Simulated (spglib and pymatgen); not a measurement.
Space group P4/nmm, origin choice 1 (No. 129); a = 4.0324 Å, b = 4.0324 Å, c = 7.7223 Å, α = 90.00°, β = 90.00°, γ = 90.00°

```json
[
 {"atom": "Dy", "site": "2c", "symmetry": "4mm", "x": "0.0000", "y": "0.5000", "z": "0.3478"},
 {"atom": "Ti", "site": "2a", "symmetry": "-4m2", "x": "0.0000", "y": "0.0000", "z": "0.0000"},
 {"atom": "Ge", "site": "2c", "symmetry": "4mm", "x": "0.5000", "y": "0.0000", "z": "0.2425"}
]
```

All Dy atoms are moved by 0.15 Å along [001], the rest is kept.

Task: Which space group has the crystal after this change?

Result: Tetragonal, point group 4mm (order 8, from 16), Pearson symbol tP6. Geometry alone; nothing is said of energy. Sites in one of the equivalent settings:

Space group P4mm (No. 99); a = 4.032 Å, b = 4.032 Å, c = 7.722 Å, α = 90.00°, β = 90.00°, γ = 90.00°

```
atom  site  symmetry       x       y       z
----  ----  --------  ------  ------  ------
Dy      1a       4mm  0.0000  0.0000  0.3672
Dy      1b       4mm  0.5000  0.5000  0.6716
Ti      2c      2mm.  0.0000  0.5000  0.0000
Ge      1b       4mm  0.5000  0.5000  0.2425
Ge      1a       4mm  0.0000  0.0000  0.7575
```

The structure is the DFT-relaxed one (GGA, GGA+U or r2SCAN) of Materials Project entry mp-20626. Worked out with spglib and pymatgen to 0.01 Å.
